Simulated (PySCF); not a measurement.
Gas-phase reaction: 3 GeH4 + 2 SiH3 + Si = 3 H3SiGeH3

Energies from PySCF, thermal terms from the rigid-rotor harmonic-oscillator model, ideal gas at 1 bar. † marks an energy on the PBE0/def2-TZVP geometry and frequencies; other levels use their own. MP2 freezes the core. Open shells (unrestricted): SiH3 (multiplicity 2), Si (multiplicity 3); the rest are closed-shell singlets. Spin-orbit splitting is ignored; it lowers the true energy and changes the entropy of Si. B3LYP is the form with VWN-RPA correlation. Ge: all electrons, no relativistic terms. MP2 isn't extrapolated to the basis-set limit.

| level | ΔH°(298 K), kJ |
|---|---|
| B3LYP/def2-TZVP† | ? |
| HF/def2-TZVP† | ? |
| M06-2X/def2-TZVP† | -742 |
| MP2/def2-SVP† | -693 |
| MP2/def2-TZVPP† | ? |
| PBE0/def2-QZVP† | -750 |
| PBE0/def2-TZVP | -753 |
| r2SCAN/def2-TZVP† | -749 |
| ωB97M-V/def2-TZVP† | -769 |
| ωB97X-V/def2-TZVP† | ? |

Q: Complete the blanks.

A: 
- B3LYP/def2-TZVP†, ΔH°(298 K), kJ: -715
- HF/def2-TZVP†, ΔH°(298 K), kJ: -545
- MP2/def2-TZVPP†, ΔH°(298 K), kJ: -749
- ωB97X-V/def2-TZVP†, ΔH°(298 K), kJ: -788
